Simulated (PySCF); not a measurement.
Gas-phase reaction: 2 O + Si2H6 + 2 SiHF ⇌ 2 SiH2F + 2 H2SiO

Energies from PySCF, thermal terms from the rigid-rotor harmonic-oscillator model, ideal gas at 1 bar. † marks an energy on the PBE0/def2-TZVP geometry and frequencies; other levels use their own. 6-31G* has spherical d functions here. Open shells (unrestricted): O (multiplicity 3), SiH2F (multiplicity 2); the rest are closed-shell singlets. Spin-orbit splitting is ignored; it lowers the true energy and changes the entropy of O. B3LYP is the form with VWN-RPA correlation. SiHF, SiH2F, H2SiO: computed as isolated molecules; such fragments, hydroxides, amides, oligomers or adducts are transient or little studied in the gas.

B3LYP/6-31G* gives ΔH°(298 K) = -753 kJ.

Question: What do HF/def2-TZVP†, LDA/def2-TZVP†, M06-2X/def2-TZVP† give?

Answer: HF/def2-TZVP†: -432 kJ; LDA/def2-TZVP†: -1029 kJ; M06-2X/def2-TZVP†: -824 kJ. For scale, ΔH°(298 K) is -753 kJ at this level, -790 kJ at ωB97M-V/def2-TZVP†, and runs from -1029 to -346 kJ over the 19 levels computed († marks an energy on the PBE0/def2-TZVP geometry).
